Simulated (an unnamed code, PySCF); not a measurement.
CF$_{3}$I, charge +1, doublet, at a GFN2-xTB geometry (a state made from the parent by changing its charge; the spin is typed, not shown lowest) (all electrons, no relativity). Base run: B3LYP/STO-3G in PySCF.

Geometry (Å):
```xyz
5

F     -1.7978     1.1889    -0.2403
C     -1.5138    -0.0329    -0.0391
F     -1.7965    -0.4845     1.1141
F     -1.7342    -0.8200    -1.0116
I      1.0762     0.0234     0.0278
```
Charge +1, spin multiplicity 2.
Orbitals are unrestricted.
All else is at PySCF's defaults.

The same geometry, method and basis name were run in the unnamed code and PySCF, at each program's defaults and at the settings that a row names. The base is PySCF at its defaults. Differences at the defaults can come from grids, fitting, cores and function types together.

```csv
code and settings,ΔE vs base (µEh),basis functions,E (Eh),SCF cycles
"PySCF, defaults (exact integrals, its default grid, spherical functions)",0.0,47,-7185.33079,14
"unnamed code, defaults (factorised integrals, its default grid, spherical functions)",-9.9,47,-7185.33080,-
"PySCF, fine grid",-11.6,47,-7185.33080,14
"unnamed code, high accuracy",-12.0,47,-7185.33080,-
```

Open shells are given as the SCF converged; they aren't shown to be the lowest states, and a large step between rows can be another state.
